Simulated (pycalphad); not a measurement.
An equivalent pycalphad script:

```python
from pycalphad import Database, equilibrium, calculate, variables as v
import numpy as np
db = Database('COST507.tdb')
comps = ['AL', 'TA', 'VA']
phases = ['AL3M_D022', 'AL3TA2_H', 'AL3TA2_L', 'BCC_A2', 'FCC_A1', 'LIQUID', 'SIGMA']
eq = equilibrium(db, comps, phases, {v.X('TA'): 0.904, v.T: np.arange(3050, 499, -100), v.P: 101325, v.N: 1}, output=['HM', 'SM'])
```

CALPHAD calculation (pycalphad, COST 507 light-alloy database (1999)), 1 atm. No gas phase is included, though pure Al would boil below 3050 K. The database dates from 1999; later assessments differ in places, in temperatures and in the compounds included. Amounts are mole fractions of atoms. Diffusion is slow at the low end, where real alloys seldom reach equilibrium.

Results at three of the temperatures:

```
T = 3050.00 K, P = 101325 Pa, N = 1 mol of atoms
G = -251295 J/mol, H = 100203 J/mol, S = 115.25 J/(mol K)  (SER reference)
chemical potentials (J/mol): Al -301369, Ta -245978
phase             fraction      x(Al)      x(Ta)
LIQUID              0.7190     0.1270     0.8730
BCC_A2              0.2810     0.0168     0.9832
```

```
T = 1050.00 K, P = 101325 Pa, N = 1 mol of atoms
G = -63983 J/mol, H = 12688 J/mol, S = 73.02 J/(mol K)  (SER reference)
chemical potentials (J/mol): Al -115047, Ta -58560
phase             fraction      x(Al)      x(Ta)
BCC_A2              0.6788     0.0151     0.9849
SIGMA               0.3212     0.2670     0.7330
```

```
T = 650.00 K, P = 101325 Pa, N = 1 mol of atoms
G = -37308 J/mol, H = 1338 J/mol, S = 59.45 J/(mol K)  (SER reference)
chemical potentials (J/mol): Al -97150, Ta -30953
phase             fraction      x(Al)      x(Ta)
BCC_A2              0.6464     0.0026     0.9974
SIGMA               0.3536     0.2667     0.7333
```

Changes of the phase set, refined by bisection:

| T (K) | phases above | phases below |
|---|---|---|
| 2367.6 | BCC_A2 + LIQUID | BCC_A2 |
| 2081.8 | BCC_A2 | BCC_A2 + SIGMA |

Database names, with the compositions (at.%) that they take in these runs: SIGMA: Ta 72 Al 27. BCC_A2 is bcc.
